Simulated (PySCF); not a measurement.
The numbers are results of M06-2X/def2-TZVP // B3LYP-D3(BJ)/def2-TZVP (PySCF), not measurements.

```python
import json, numpy as np
from pyscf import gto, dft
from fastk import lowrank_exchange
atoms = """
N     -1.149099    -0.070703    -0.039158
C      0.133224     0.572427    -0.004437
C      1.248073    -0.127275     0.045866
O      2.212387    -0.774728     0.089992
H     -1.351348    -0.613239     0.789442
H     -1.293762    -0.638926    -0.862583
H      0.200524     1.652443    -0.019121
"""
def scf(charge, spin, dm0=None):
    mol = gto.M(atom=atoms, basis='def2-tzvp', ecp={}, charge=charge, spin=spin, verbose=4, max_memory=5040)
    mf = dft.KS(mol, xc='m062x').density_fit(auxbasis="def2-universal-jkfit")
    mf.grids.level = 4
    mf.conv_tol = 1e-8
    mf.max_cycle = 60
    mf.kernel(dm0)
    if not mf.converged:
        mf = mf.newton().run(mf.mo_coeff, mf.mo_occ).undo_soscf()
    return mf
mf = scf(0, 0)
lowrank_exchange(mf)  # same exchange matrices as the stock routine, built faster for response steps
e, occ = np.ravel(mf.mo_energy), np.ravel(mf.mo_occ)
ev = 27.211386245988
occupied, empty = np.sort(e[occ > 0]) * ev, np.sort(e[occ == 0]) * ev
print("highest occupied levels (eV):", np.round(occupied[-6:], 3))
print("lowest empty levels (eV):", np.round(empty[:6], 3))
res = dict(converged=bool(mf.converged), energy=mf.e_tot, dispersion=float(mf.get_dispersion()) if mf.do_disp() else 0.0, nlc=bool(mf.do_nlc()), nao=mf.mol.nao, cycles=mf.cycles,
           occupied=occupied[-8:].tolist(), empty=empty[:8].tolist(), dipole=mf.dip_moment().tolist(), s2=float(mf.spin_square()[0]),
           mulliken=mf.mulliken_pop(verbose=3)[1].tolist(), meta_lowdin=mf.mulliken_meta(verbose=3)[1].tolist())
mf.grids = dft.gen_grid.Grids(mf.mol).set(level=2).build()  # coarser grid for the response steps
for singlet, n in ((True, 6), (False, 3)):
    td = mf.TDA(); td.singlet = singlet; td.nstates = n; td.conv_tol = 1e-4; td.kernel(); td.analyze(verbose=3)
    res["singlets" if singlet else "triplets"] = dict(e=(td.e * ev).tolist(), converged=np.ravel(td.converged).tolist(), f=td.oscillator_strength().tolist() if singlet else None)
dm = mf.make_rdm1()
res["vertical"] = []
for charge, spin in [(1, 1)]:
    ion = scf(charge, spin, np.array([dm / 2, dm / 2]) if dm.ndim == 2 else dm.sum(0))
    res["vertical"].append(dict(charge=charge, spin=spin, energy=ion.e_tot, converged=bool(ion.converged), s2=float(ion.spin_square()[0]), homo=float(np.ravel(ion.mo_energy)[np.ravel(ion.mo_occ) > 0].max() * ev)))
json.dump(res, open("result.json", "w"))
```

Output (fastk is a local helper that only speeds up exchange builds; the second block of atomic charges is the meta-Löwdin one):

```
nuclear repulsion = 103.18268579607
number of shells = 56
number of NR pGTOs = 208
number of NR cGTOs = 142
basis = def2-tzvp
ecp = {}

******** <class 'pyscf.df.df_jk.DFRKS'> ********
method = DFRKS
initial guess = minao
damping factor = 0
level_shift factor = 0
DIIS = <class 'pyscf.scf.diis.CDIIS'>
diis_start_cycle = 1
diis_space = 8
diis_damp = 0
SCF conv_tol = 1e-08
SCF conv_tol_grad = None
SCF max_cycles = 60
direct_scf = False
XC library pyscf.dft.libxc version 7.1.2
    S. Lehtola, C. Steigemann, M. J. T. Oliveira, and M. A. L. Marques,  SoftwareX 7, 1–5 (2018)
XC functionals = m062x
    Y. Zhao and D. G. Truhlar,  Theor. Chem. Acc. 120, 215 (2008)
    Y. Zhao and D. G. Truhlar,  Theor. Chem. Acc. 120, 215 (2008)
radial grids:
    Treutler-Ahlrichs [JCP 102, 346 (1995); DOI:10.1063/1.469408] (M4) radial grids

becke partition: Becke, JCP 88, 2547 (1988); DOI:10.1063/1.454033
grids dens level: 4
symmetrized grids: False
small_rho_cutoff = 0
Initial guess from minao.
tot grids = 160480
******** <class 'pyscf.df.df.DF'> ********
auxbasis = def2-universal-jkfit
init E= -208.597550154396
  HOMO = -0.240638229940608  LUMO = -0.0726509505043538  gap/eV = 4.57117
cycle= 1 E= -207.856300248149  delta_E= 0.741  |g|= 0.634  |ddm|= 2.17
  HOMO = -0.277726409159609  LUMO = -0.00734197164571881  gap/eV = 7.35754
cycle= 2 E= -207.748962292922  delta_E= 0.107  |g|= 1.04  |ddm|=    1
  HOMO = -0.289816521089858  LUMO = -0.00788949279656492  gap/eV = 7.67163
cycle= 3 E= -207.936209333739  delta_E= -0.187  |g|= 0.0957  |ddm|= 0.553
  HOMO = -0.297863856379301  LUMO = -0.00265351894190502  gap/eV = 8.03308
cycle= 4 E= -207.937680575049  delta_E= -0.00147  |g|= 0.0548  |ddm|= 0.115
  HOMO = -0.296508299830588  LUMO = -0.00423652785005402  gap/eV = 7.95312
cycle= 5 E= -207.93837127624  delta_E= -0.000691  |g|= 0.00782  |ddm|= 0.0516
  HOMO = -0.295996532675467  LUMO = -0.00313981238909378  gap/eV = 7.96904
cycle= 6 E= -207.938390916464  delta_E= -1.96e-05  |g|= 0.00251  |ddm|= 0.00857
  HOMO = -0.296388764712624  LUMO = -0.00329356020495553  gap/eV = 7.97553
cycle= 7 E= -207.938392855447  delta_E= -1.94e-06  |g|= 0.00112  |ddm|= 0.00332
  HOMO = -0.296335817332952  LUMO = -0.00328680389311842  gap/eV = 7.97427
cycle= 8 E= -207.938393306112  delta_E= -4.51e-07  |g|= 0.000388  |ddm|= 0.00142
  HOMO = -0.296328680473657  LUMO = -0.00323251806633351  gap/eV = 7.97555
cycle= 9 E= -207.938393352981  delta_E= -4.69e-08  |g|= 8.03e-05  |ddm|= 0.000452
  HOMO = -0.296349076452085  LUMO = -0.0032451374721596  gap/eV = 7.97576
cycle= 10 E= -207.938393355663  delta_E= -2.68e-09  |g|= 2.1e-05  |ddm|= 0.000137
  HOMO = -0.296345798590952  LUMO = -0.00323882736180892  gap/eV = 7.97585
Extra cycle  E= -207.938393355776  delta_E= -1.13e-10  |g|= 1.35e-05  |ddm|= 4.01e-05
converged SCF energy = -207.938393355776
highest occupied levels (eV): [-15.782 -15.323 -14.55  -13.252  -9.231  -8.064]
lowest empty levels (eV): [-0.088  1.765  2.302  2.621  3.707  3.992]
Dipole moment(X, Y, Z, Debye): -0.87001, -0.32051, -0.02578
 ** Mulliken atomic charges  **
charge of    0N =     -0.55101
charge of    1C =     -0.21355
charge of    2C =      0.25495
charge of    3O =     -0.15648
charge of    4H =      0.24735
charge of    5H =      0.24735
charge of    6H =      0.17138
 ** Mulliken atomic charges  **
charge of    0N =     -0.48694
charge of    1C =     -0.25830
charge of    2C =      0.41866
charge of    3O =     -0.28995
charge of    4H =      0.23343
charge of    5H =      0.23343
charge of    6H =      0.14965
tot grids = 60736

******** <class 'pyscf.tdscf.rks.TDA'> for <class 'pyscf.df.df_jk.DFRKS'> ********
nstates = 6 singlet
deg_eia_thresh = 1.000e-03
wfnsym = None
conv_tol = 0.0001
eigh lindep = 1e-12
eigh level_shift = 0
eigh max_cycle = 100

Excitation energies (eV)
[3.35394937 5.91455211 6.68029946 7.50226352 7.57570223 7.82721616]

** Singlet excitation energies and oscillator strengths **
Excited State   1:      3.35395 eV    369.67 nm  f=0.0000
Excited State   2:      5.91455 eV    209.63 nm  f=0.0334
Excited State   3:      6.68030 eV    185.60 nm  f=0.0090
Excited State   4:      7.50226 eV    165.26 nm  f=0.0360
Excited State   5:      7.57570 eV    163.66 nm  f=0.0072
Excited State   6:      7.82722 eV    158.40 nm  f=0.1691

******** <class 'pyscf.tdscf.rks.TDA'> for <class 'pyscf.df.df_jk.DFRKS'> ********
nstates = 3 triplet
deg_eia_thresh = 1.000e-03
wfnsym = None
conv_tol = 0.0001
eigh lindep = 1e-12
eigh level_shift = 0
eigh max_cycle = 100

Excitation energies (eV)
[3.07663845 5.36933516 5.39239091]

** Triplet excitation energies and oscillator strengths **
Excited State   1:      3.07664 eV    402.99 nm  f=0.0000
Excited State   2:      5.36934 eV    230.91 nm  f=0.0000
Excited State   3:      5.39239 eV    229.92 nm  f=0.0000

nuclear repulsion = 103.18268579607
number of shells = 56
number of NR pGTOs = 208
number of NR cGTOs = 142
basis = def2-tzvp
ecp = {}

******** <class 'pyscf.df.df_jk.DFUKS'> ********
method = DFUKS
initial guess = minao
damping factor = 0
level_shift factor = 0
DIIS = <class 'pyscf.scf.diis.CDIIS'>
diis_start_cycle = 1
diis_space = 8
diis_damp = 0
SCF conv_tol = 1e-08
SCF conv_tol_grad = None
SCF max_cycles = 60
direct_scf = False
number electrons alpha = 15  beta = 14
XC library pyscf.dft.libxc version 7.1.2
    S. Lehtola, C. Steigemann, M. J. T. Oliveira, and M. A. L. Marques,  SoftwareX 7, 1–5 (2018)
XC functionals = m062x
    Y. Zhao and D. G. Truhlar,  Theor. Chem. Acc. 120, 215 (2008)
    Y. Zhao and D. G. Truhlar,  Theor. Chem. Acc. 120, 215 (2008)
radial grids:
    Treutler-Ahlrichs [JCP 102, 346 (1995); DOI:10.1063/1.469408] (M4) radial grids

becke partition: Becke, JCP 88, 2547 (1988); DOI:10.1063/1.454033
grids dens level: 4
symmetrized grids: False
small_rho_cutoff = 0
tot grids = 160480
******** <class 'pyscf.df.df.DF'> ********
auxbasis = def2-universal-jkfit
init E= -207.938393355776
  alpha nocc = 15  HOMO = -0.296348281642441  LUMO = -0.00324282942794341
  beta  nocc = 14  HOMO = -0.339232997193662  LUMO = -0.296348281642441

WARN: HOMO -0.296348281642441 >= LUMO -0.296348281642441

cycle= 1 E= -207.547053737649  delta_E= 0.391  |g|= 0.264  |ddm|= 0.504
  alpha nocc = 15  HOMO = -0.612082554826134  LUMO = -0.33864355129769
  beta  nocc = 14  HOMO = -0.61035621998758  LUMO = -0.479317400917711
  HOMO = -0.610356219988  LUMO = -0.479317400918  gap/eV = 3.56575
cycle= 2 E= -207.572238697513  delta_E= -0.0252  |g|= 0.202  |ddm|= 0.406
  alpha nocc = 15  HOMO = -0.589358081310674  LUMO = -0.285421839476836
  beta  nocc = 14  HOMO = -0.588142848440487  LUMO = -0.405102708215761
  HOMO = -0.58814284844  LUMO = -0.405102708216  gap/eV = 4.98078
cycle= 3 E= -207.589735167378  delta_E= -0.0175  |g|= 0.0677  |ddm|= 0.138
  alpha nocc = 15  HOMO = -0.584834353961455  LUMO = -0.276672560741815
  beta  nocc = 14  HOMO = -0.583980579304022  LUMO = -0.39755722746176
  HOMO = -0.583980579304  LUMO = -0.397557227462  gap/eV = 5.07284
cycle= 4 E= -207.591177345133  delta_E= -0.00144  |g|= 0.029  |ddm|= 0.0404
  alpha nocc = 15  HOMO = -0.580228625351129  LUMO = -0.273203675309947
  beta  nocc = 14  HOMO = -0.579887179038842  LUMO = -0.391559921149057
  HOMO = -0.579887179039  LUMO = -0.391559921149  gap/eV = 5.12465
cycle= 5 E= -207.591551037714  delta_E= -0.000374  |g|= 0.0103  |ddm|= 0.0214
  alpha nocc = 15  HOMO = -0.58150326929886  LUMO = -0.274481666941707
  beta  nocc = 14  HOMO = -0.581479703745412  LUMO = -0.390510527320316
  HOMO = -0.581479703745  LUMO = -0.39051052732  gap/eV = 5.19654
cycle= 6 E= -207.591621095496  delta_E= -7.01e-05  |g|= 0.00359  |ddm|= 0.0079
  alpha nocc = 15  HOMO = -0.580372887201833  LUMO = -0.27501937301945
  beta  nocc = 14  HOMO = -0.580722255227936  LUMO = -0.389950379151315
  HOMO = -0.580372887202  LUMO = -0.389950379151  gap/eV = 5.18166
cycle= 7 E= -207.591644867649  delta_E= -2.38e-05  |g|= 0.002  |ddm|= 0.00657
  alpha nocc = 15  HOMO = -0.580783718317505  LUMO = -0.2749766306883
  beta  nocc = 14  HOMO = -0.581272959111637  LUMO = -0.389843566386645
  HOMO = -0.580783718318  LUMO = -0.389843566387  gap/eV = 5.19575
cycle= 8 E= -207.591649677461  delta_E= -4.81e-06  |g|= 0.000939  |ddm|= 0.00252
  alpha nocc = 15  HOMO = -0.580553928527817  LUMO = -0.275124987717373
  beta  nocc = 14  HOMO = -0.581144140192457  LUMO = -0.389825244372936
  HOMO = -0.580553928528  LUMO = -0.389825244373  gap/eV = 5.18999
cycle= 9 E= -207.59165176413  delta_E= -2.09e-06  |g|= 0.000397  |ddm|= 0.00196
  alpha nocc = 15  HOMO = -0.580545884184421  LUMO = -0.275085611445284
  beta  nocc = 14  HOMO = -0.581177570156932  LUMO = -0.389836343165246
  HOMO = -0.580545884184  LUMO = -0.389836343165  gap/eV = 5.18947
cycle= 10 E= -207.591652318474  delta_E= -5.54e-07  |g|= 0.000146  |ddm|= 0.00115
  alpha nocc = 15  HOMO = -0.580540263914845  LUMO = -0.275074656316022
  beta  nocc = 14  HOMO = -0.581179223984122  LUMO = -0.38983901811131
  HOMO = -0.580540263915  LUMO = -0.389839018111  gap/eV = 5.18925
cycle= 11 E= -207.591652385663  delta_E= -6.72e-08  |g|= 4.83e-05  |ddm|= 0.000474
  alpha nocc = 15  HOMO = -0.580537553721083  LUMO = -0.275052127874584
  beta  nocc = 14  HOMO = -0.581173971413932  LUMO = -0.389823647638412
  HOMO = -0.580537553721  LUMO = -0.389823647638  gap/eV = 5.18959
cycle= 12 E= -207.591652389183  delta_E= -3.52e-09  |g|= 1.83e-05  |ddm|= 0.000116
  alpha nocc = 15  HOMO = -0.580540984994681  LUMO = -0.275059153186128
  beta  nocc = 14  HOMO = -0.58117609513469  LUMO = -0.38983207805212
  HOMO = -0.580540984995  LUMO = -0.389832078052  gap/eV = 5.18945
Extra cycle  E= -207.591652389328  delta_E= -1.45e-10  |g|= 1.39e-05  |ddm|= 2.2e-05
converged SCF energy = -207.591652389328  <S^2> = 0.76191332  2S+1 = 2.011878
```

Cost: around 5 core-minutes (rough).
